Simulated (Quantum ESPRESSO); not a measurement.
# How field gradients follow strain in Sr2H3I (P-3m1)

```
CELL_PARAMETERS angstrom
      4.24273     0.00000     0.00000
     -2.12137     3.67431     0.00000
      0.00000     0.00000     7.68275
ATOMIC_POSITIONS crystal
  Sr 0.66667 0.33333 0.67866
  Sr 0.33333 0.66667 0.32134
  H  0.00000 0.00000 0.50000
  H  0.66667 0.33333 0.35725
  H  0.33333 0.66667 0.64275
  I  0.00000 0.00000 0.00000
```
The geometry is a computed Materials Project entry, not a measured one. It is Sr2H3I in P-3m1; whether this form has been observed was not checked. Stability against distortions was not tested.

Isotropic strain: all lattice vectors are scaled together, so the volume changes by about three times as much; fractional positions kept.

Method: field gradients by the PAW reconstruction of the field gradient on a scalar-relativistic PBE ground state (a modified build of Quantum ESPRESSO, JTH datasets), 30 Ha, k-mesh 6×6×3 through Γ. Values are those of the named site's first atom. Cores are frozen. Against all-electron runs on small test molecules, this scheme's |Vzz| missed by −3 to +1 % on H. Sr, I had no test against all-electron runs. Spin–orbit coupling is left out, a limit on I.

Unchanged cell: Vzz Sr (a.u.) = 0.318, Vzz I (a.u.) = 1.131.

**Question.** How do these values move along the path (lattice scale factor: 0.98, 1.02)?

**Answer.** 
```csv
lattice scale factor,Vzz Sr (a.u.),Vzz I (a.u.)
0.98,0.340,1.086
1,0.318,1.131
1.02,0.299,1.165
```
